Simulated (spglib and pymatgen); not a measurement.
# Cr4(SeS)3: a form to analyse

This cell was written in a non-standard basis with a shifted origin.

```xyz
10
Lattice="-2.5607 5.5231 -0.8423 3.0143 5.2234 2.6654 14.3964 7.3087 4.1574" Properties=species:S:1:pos:R:3 pbc="T T T"
Cr    13.0950    10.6443     5.0698
Cr     6.1116     7.0990     3.0531
Cr    15.7491    11.9917     5.8362
Cr    10.8667     9.5131     4.4263
S      1.4831     7.0977     1.7396
S     11.1471    11.8469     4.4981
S      6.3368     9.4965     3.0014
Se    12.7246    15.0167     4.8694
Se     7.9364    12.5436     3.5118
Se     3.1137    10.1446     2.1435
```

**Question.** Determine the space group and list the independent atoms.

**Answer.** Trigonal, point group 3, Pearson symbol hR10; the primitive cell holds 10 atoms. Sites, in one of the equivalent choices of origin:

Space group R3, hexagonal axes (No. 146); a = 6.146 Å, b = 6.146 Å, c = 16.672 Å, α = 90.00°, β = 90.00°, γ = 120.00°

```
atom  site  symmetry       x       y       z
----  ----  --------  ------  ------  ------
Cr      3a        3.  0.0000  0.0000  0.9940
Cr      3a        3.  0.0000  0.0000  0.5089
Cr      3a        3.  0.0000  0.0000  0.3246
Cr      3a        3.  0.0000  0.0000  0.6637
Se      9b         1  0.3378  0.3378  0.7495
S       9b         1  0.0105  0.3482  0.2534
```

Structure: Materials Project mp-1226292, relaxed with DFT. By spglib and pymatgen, symprec 0.01 Å.
